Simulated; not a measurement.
Relaxations of different proposals for one formula. [SiH(Me)3]+. Multiplicity 2 throughout.

Atoms are numbered as in this geometry, which each start damages in one way:

```xyz
14

Si     0.0609     0.2249     0.4656
C     -0.9320     1.3842    -0.6716
C      1.7696    -0.1108    -0.3030
C     -0.8769    -1.4182     0.6749
H      0.2336     0.8622     1.7849
H     -1.0803     0.9481    -1.6558
H     -1.9132     1.5971    -0.2581
H     -0.4227     2.3334    -0.8088
H      2.3623    -0.7689     0.3253
H      1.6836    -0.5813    -1.2787
H      2.3313     0.8094    -0.4331
H     -1.0238    -1.9188    -0.2783
H     -1.8570    -1.2597     1.1146
H     -0.3355    -2.1017     1.3222
```
Charge +1, spin multiplicity 2.

The numbers are results of PBE/def2-TZVP, unrestricted, not measurements.

|  | start | first stationary point | final structure | point group | ΔE (kcal/mol) |
|---|---|---|---|---|---|
| A | bond C4-H13 stretched by 0.9 A | minimum | same bonds | Cs | 0.0 |
| B | all coordinates scaled by 0.88 | minimum | same bonds | Cs | 0.0 |
| C | bond C4-H12 stretched by 1.4 A | minimum | same bonds | Cs | 0.0 |
| D | positions of Si1 and C4 exchanged | minimum | lost Si–C, Si–C, Si–H, C–H …; formed Si–H, Si–H, Si–H, C–C … (bonds: 2 C–C, 7 C–H, 1 C–Si, 3 H–Si) | Cs | 13.7 |

ΔE is the electronic energy of the final structure above the lowest one found. Bonds are judged by distance (1.2 times the sum of covalent radii, 1.32 for bridging hydrogen, 1.5 where pieces are held stiffly; atoms across a flat four-ring of two O, N, S or halogen bridges, and doubly bridged s-block atoms, are not joined). An optimiser finds the nearest stationary point, so a lower structure may exist.
